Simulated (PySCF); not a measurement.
Gas-phase reaction: 2 GeH₃ + 3 CHF = GeHF₃ + GeH₂ + C₃H₆ (propylene)

Computed with PySCF (xtb for GFN2) and rigid-rotor harmonic-oscillator thermochemistry at 1 bar. † marks an energy on the PBE0/def2-TZVP geometry and frequencies; other levels use their own. MP2 freezes the core. Open shells (unrestricted): GeH₃ (multiplicity 2); the rest are closed-shell singlets. GFN2 has no spin-polarisation term. Ge: all electrons, no relativistic terms. GeH₃, CHF, GeHF₃, GeH₂: computed as isolated molecules; such fragments, hydroxides, amides, oligomers or adducts are transient or little studied in the gas. MP2 isn't extrapolated to the basis-set limit.

```tsv
level	ΔH°(298 K), kJ
GFN2-xTB	(withheld)
M06-2X/def2-TZVP†	(withheld)
MP2/def2-SVP†	-1541
PBE/def2-TZVP†	-1489
PBE0/def2-SVP†	-1497
PBE0/def2-TZVP	(withheld)
LDA/def2-TZVP†	-1610
ωB97M-V/def2-TZVP†	(withheld)
```

Problem. Complete the blanks.

Solution. 
- GFN2-xTB, ΔH°(298 K), kJ: -1674
- M06-2X/def2-TZVP†, ΔH°(298 K), kJ: -1525
- PBE0/def2-TZVP, ΔH°(298 K), kJ: -1506
- ωB97M-V/def2-TZVP†, ΔH°(298 K), kJ: -1477
